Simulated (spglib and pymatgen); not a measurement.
# DyGa$_{3}$Cu in I-4m2

```cif
data_Cu2Dy2Ga6
_chemical_formula_sum 'Dy2 Ga6 Cu2'
_space_group_name_H-M_alt 'I-4m2'
_space_group_IT_number 119
_space_group_name_Hall 'I -4 -2'
_cell_length_a 4.03951
_cell_length_b 4.03951
_cell_length_c 10.64766
_cell_angle_alpha 90.000
_cell_angle_beta 90.000
_cell_angle_gamma 90.000
loop_
_atom_site_label
_atom_site_type_symbol
_atom_site_symmetry_multiplicity
_atom_site_Wyckoff_symbol
_atom_site_fract_x
_atom_site_fract_y
_atom_site_fract_z
_atom_site_occupancy
Dy1 Dy 2 a 0.00000 0.00000 0.00000 1
Ga1 Ga 4 e 0.00000 0.00000 0.38659 1
Ga2 Ga 2 c 0.00000 0.50000 0.25000 1
Cu1 Cu 2 d 0.50000 0.00000 0.25000 1
```

Q: Do the factor-group analysis of the Γ-point phonons.

A: Point group -42m, 5 atoms in the primitive cell, 15 modes. Γ = A1 + 4B2 + 5E. Acoustic: B2 + E. IR active: 3B2 + 4E. Raman active: A1 + 3B2 + 4E. Silent: none. (Labels as in phonopy's character tables, standard setting.)

Structure: Materials Project mp-1225592, relaxed with DFT. By spglib and pymatgen, symprec 0.01 Å.
